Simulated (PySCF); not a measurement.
B(H)(F)(Vi), SMILES B(F)C=C (C2H4BF), CAM-B3LYP/def2-SVP optimised geometry.

```
8

B     -1.32     0.49     0.00
H     -1.97    -0.54     0.00
F     -1.99     1.63     0.00
C      0.22     0.49     0.00
C      0.90    -0.67     0.00
H      0.78     1.43     0.00
H      1.99    -0.72    -0.01
H      0.37    -1.63    -0.01
```

Density from CAM-B3LYP/def2-TZVP (PySCF 2.14.0) at that geometry.

Minimum of the electron density along straight lines between bonded atoms, close to the bond critical point (lines longer than 1.1 times the sum of covalent radii, or with two minima, are not listed):

| bond | length / Å | ρ at the minimum / e bohr⁻³ | ∇²ρ there / e bohr⁻⁵ | position (fraction from the first atom) |
|---|---|---|---|---|
| B1–H2 | 1.210 | 0.186 | -0.47 | 0.44 |
| B1–F3 | 1.324 | 0.202 | 1.24 | 0.34 |
| B1–C4 | 1.544 | 0.200 | -0.30 | 0.33 |
| C4–C5 | 1.339 | 0.350 | -1.09 | 0.48 |
| C4–H6 | 1.097 | 0.276 | -0.96 | 0.65 |
| C5–H7 | 1.095 | 0.281 | -1.00 | 0.65 |
| C5–H8 | 1.095 | 0.281 | -1.00 | 0.65 |
